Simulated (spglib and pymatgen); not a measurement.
```
CELL_PARAMETERS angstrom
     -3.76683     3.76683     3.76683
      3.76683    -3.76683     3.76683
      3.76683     3.76683    -3.76683
ATOMIC_POSITIONS crystal
  Ca 0.00000 0.00000 0.00000
  Mn 0.50000 0.00000 0.50000
  Mn 0.50000 0.50000 0.00000
  Mn 0.00000 0.50000 0.50000
  V  0.00000 0.00000 0.50000
  V  0.50000 0.50000 0.50000
  V  0.00000 0.50000 0.00000
  V  0.50000 0.00000 0.00000
  O  0.69940 0.80952 0.50892
  O  0.30060 0.19048 0.49108
  O  0.30060 0.80952 0.11012
  O  0.69940 0.19048 0.88988
  O  0.50892 0.69940 0.80952
  O  0.49108 0.30060 0.19048
  O  0.11012 0.30060 0.80952
  O  0.88988 0.69940 0.19048
  O  0.80952 0.50892 0.69940
  O  0.19048 0.49108 0.30060
  O  0.80952 0.11012 0.30060
  O  0.19048 0.88988 0.69940
```

Task: Compute the reciprocal basis b1, b2, b3 (a_i·b_j = 2π δ_ij).

Result: rows in 1/Å:
```
0.0000  0.8340  0.8340
0.8340  0.0000  0.8340
0.8340  0.8340  0.0000
```

Zone volume 1.160 Å⁻³.

Task: How many irreducible k-points remain of a Γ-centred 6×6×6 mesh, with time reversal?

Result: 18 of 216.

Coordinates from mp-1106307 of the Materials Project (computed, not measured). Analysis: spglib and pymatgen, 0.01 Å.
